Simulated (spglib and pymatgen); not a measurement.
```cif
data_As4Bi4O20Pb4
_chemical_formula_sum 'Bi4 As4 Pb4 O20'
_space_group_name_H-M_alt 'C2/m'
_space_group_IT_number 12
_space_group_name_Hall '-C 2y'
_cell_length_a 13.40076
_cell_length_b 5.62470
_cell_length_c 7.24257
_cell_angle_alpha 90.000
_cell_angle_beta 111.788
_cell_angle_gamma 90.000
loop_
_atom_site_label
_atom_site_type_symbol
_atom_site_symmetry_multiplicity
_atom_site_Wyckoff_symbol
_atom_site_fract_x
_atom_site_fract_y
_atom_site_fract_z
_atom_site_occupancy
Bi1 Bi 4 i 0.01349 0.00000 0.24988 1
As1 As 4 i 0.33515 0.00000 0.34829 1
Pb1 Pb 4 i 0.16215 0.50000 0.12014 1
O1 O 4 i 0.19830 0.00000 0.29510 1
O2 O 8 j 0.35815 0.24780 0.22695 1
O3 O 4 i 0.09104 0.50000 0.40145 1
O4 O 4 g 0.00000 0.23610 0.00000 1
```

List the strongest reflections for Fe Kα radiation (λ = 1.93735 Å).

Simulated powder pattern, Fe Kα, λ = 1.93735 Å (kinematic, ideal powder, no thermal factors, no anomalous dispersion; the 30 strongest lines at most, above 1 %, up to 2θ = 90°):

```tsv
2θ (°)	d (Å)	I/Imax (%)	hkl
16.56	6.725	13	(001)
17.91	6.222	5.8	(200)
25.35	4.415	5.1	(-1 1 1)
28.75	3.902	4.6	(201)
32.85	3.425	8.0	(-3 1 1)
33.49	3.363	14	(002)
33.74	3.338	100	(310)
37.26	3.032	69	(-1 1 2)
39.35	2.877	21	(-4 0 2)
40.05	2.829	11	(-3 1 2)
40.29	2.812	32	(020)
44.03	2.584	16	(202)
50.25	2.281	7.3	(221)
51.53	2.228	4.6	(-6 0 1)
53.36	2.157	6.0	(022)
55.55	2.079	4.7	(312)
55.69	2.074	14	(600)
57.59	2.011	23	(-4 2 2)
61.20	1.903	18	(222)
65.55	1.789	11	(-7 1 2)
65.89	1.781	4.4	(-4 0 4)
69.08	1.708	14	(330)
70.65	1.675	9.3	(-1 1 4)
70.95	1.669	11	(620)
71.26	1.663	12	(-1 3 2)
72.23	1.644	11	(512)
78.58	1.530	4.8	(114)
80.14	1.505	6.2	(-4 2 4)
81.43	1.485	5.3	(-7 1 4)
87.08	1.406	5.7	(040)
```

The structure is the DFT-relaxed one (GGA, GGA+U or r2SCAN) of Materials Project entry mp-554493. Worked out with spglib and pymatgen to 0.01 Å.
